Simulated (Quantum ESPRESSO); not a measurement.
```xyz
10
Lattice="0.0000 5.9357 5.9357 5.9357 0.0000 5.9357 5.9357 5.9357 0.0000" Properties=species:S:1:pos:R:3 pbc="T T T"
Rb     8.9036     8.9036     8.9036
Rb     2.9679     2.9679     2.9679
Rb     5.9357     5.9357     5.9357
Tl     0.0000     0.0000     0.0000
Br     2.7449     5.9357     5.9357
Br     9.1266     5.9357     5.9357
Br     5.9357     2.7449     5.9357
Br     5.9357     9.1266     5.9357
Br     5.9357     5.9357     2.7449
Br     5.9357     5.9357     9.1266
```
The geometry is a computed Materials Project entry, not a measured one. It is Rb3TlBr6 in Fm-3m; whether this form has been observed was not checked. Stability against distortions was not tested.

A lattice sum over point charges, one formal value an element (Rb +1, Tl +3, Br -1), with no Sternheimer factor, costs far less than a self-consistent run. Taken along the main axis of each site's self-consistent tensor, it gives:

```
site                          V along that axis, point charges (a.u.)
----------------------------  ---------------------------------------
Br (atoms 5, 6, 7, 8, 9, 10)                                    0.037
```

How do the values of a PBE PAW density (pw.x of a modified build of Quantum ESPRESSO, JTH datasets) with the all-electron reconstruction of Petrilli and co-workers compare?


| site | Vzz, PAW (a.u.) | PAW over point charges |
|---|---|---|
| Br | 2.731 | 74 |
  Cores are frozen. Against all-electron runs on small test molecules, this scheme's |Vzz| missed by −5 % on Br.
